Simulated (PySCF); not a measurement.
Gas-phase reaction: B₂H₆ + BCl₂ = 2 BH₂Cl + BH₂

Computed with PySCF and rigid-rotor harmonic-oscillator thermochemistry at 1 bar. S°(298 K) at PBE0/def2-TZVP differs from the NASA 1993 table for BH₂ (+14 J/mol/K); whether the harmonic model or the table's entry is off was not settled. † marks an energy on the PBE0/def2-TZVP geometry and frequencies; other levels use their own. CCSD(T) freezes the core. 6-31G* has spherical d functions here. Open shells (unrestricted): BCl₂ (multiplicity 2), BH₂ (multiplicity 2); the rest are closed-shell singlets. B3LYP is the form with VWN-RPA correlation. BH₂Cl: computed as isolated molecules; such fragments, hydroxides, amides, oligomers or adducts are transient or little studied in the gas. CCSD(T) isn't extrapolated to the basis-set limit; its ΔH°(298 K) is 144.3 kJ in def2-SVP and 148.8 kJ in def2-TZVPP. The harmonic model lacks anharmonicity and excited electronic states, which grow with temperature; levels with a mode under 35 cm⁻¹ are left out.

```json
[
 {"level": "B3LYP/6-31G*", "ΔE electronic, kJ": "156", "ΔH°(298 K), kJ": "135", "ΔS°(298 K), J/K": "161", "ΔG°(1800 K), kJ": "-155"},
 {"level": "B3LYP/def2-TZVP†", "ΔE electronic, kJ": "161", "ΔH°(298 K), kJ": "140", "ΔS°(298 K), J/K": "160", "ΔG°(1800 K), kJ": "-149"},
 {"level": "CCSD(T)/def2-SVP†", "ΔE electronic, kJ": "165", "ΔH°(298 K), kJ": "144", "ΔS°(298 K), J/K": "160", "ΔG°(1800 K), kJ": "-145"},
 {"level": "CCSD(T)/def2-TZVPP†", "ΔE electronic, kJ": "170", "ΔH°(298 K), kJ": "149", "ΔS°(298 K), J/K": "160", "ΔG°(1800 K), kJ": "-140"},
 {"level": "M06-2X/def2-TZVP†", "ΔE electronic, kJ": "176", "ΔH°(298 K), kJ": "155", "ΔS°(298 K), J/K": "160", "ΔG°(1800 K), kJ": "-134"},
 {"level": "PBE/def2-SVP", "ΔE electronic, kJ": "216", "ΔH°(298 K), kJ": "197", "ΔS°(298 K), J/K": "159", "ΔG°(1800 K), kJ": "-86"},
 {"level": "PBE0/def2-QZVP†", "ΔE electronic, kJ": "201", "ΔH°(298 K), kJ": "180", "ΔS°(298 K), J/K": "160", "ΔG°(1800 K), kJ": "-109"},
 {"level": "PBE0/def2-TZVP", "ΔE electronic, kJ": "201", "ΔH°(298 K), kJ": "180", "ΔS°(298 K), J/K": "160", "ΔG°(1800 K), kJ": "-109"}
]
```
ΔH° is lowest at B3LYP/6-31G* and highest at PBE/def2-SVP. No reference value is set beside these.
